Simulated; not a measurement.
Job for the program: R-wB97M-V/def2-TZVPP on C4H8 (SMILES C/C=C\C).

Input for the program:
```yaml
crystal:
  periodic: [false, false, false]
  atoms:
    - {symbol: C, position_ang: [-1.59700075, -0.27268031, 0.18973300]}
    - {symbol: C, position_ang: [-0.61505652, 0.81233023, -0.12725511]}
    - {symbol: C, position_ang: [0.70955039, 0.71108469, -0.21307158]}
    - {symbol: C, position_ang: [1.54829947, -0.51319900, -0.01431795]}
    - {symbol: H, position_ang: [-1.12198571, -1.23749180, 0.36009326]}
    - {symbol: H, position_ang: [-2.17589774, -0.02141269, 1.08339471]}
    - {symbol: H, position_ang: [-2.31738085, -0.39248150, -0.62485413]}
    - {symbol: H, position_ang: [-1.05246911, 1.79076278, -0.30510537]}
    - {symbol: H, position_ang: [1.26351841, 1.61376759, -0.45515277]}
    - {symbol: H, position_ang: [2.26752575, -0.36202662, 0.79608331]}
    - {symbol: H, position_ang: [0.95830761, -1.39688252, 0.22346911]}
    - {symbol: H, position_ang: [2.13258905, -0.73177084, -0.91301649]}
basis:
  gaussian:
    orbitals: def2-TZVPP
hamiltonian:
  xc: {name: wB97M-V}
scf: {lower_state_search: off}
```

The head of its log:

```
WARN dft: RAYON_NUM_THREADS=2 ignored (pool sized by the plan → 2); use --threads N
Functional definition: wB97M-V
these checks for a lower state are left out or cut short: stability, starts, cluster_reference, orbital_swaps, neighbouring_geometries, increment
integrals: 0.17 GiB planned
1192 factors; their error is unknown
integrals: 0.20 GiB planned
324 factors; integrals over basis functions are off by at most 9.7e-6 eV
mean field: 1.60 GiB planned
mean field evaluation 1: about -4272.0443 eV, gradient 4.7e1 eV
mean field evaluation 2: about -4274.6430 eV, gradient 3.3e1 eV
```

### Question
What total energy does the run end on?

### Answer
-157.1849 hartree.
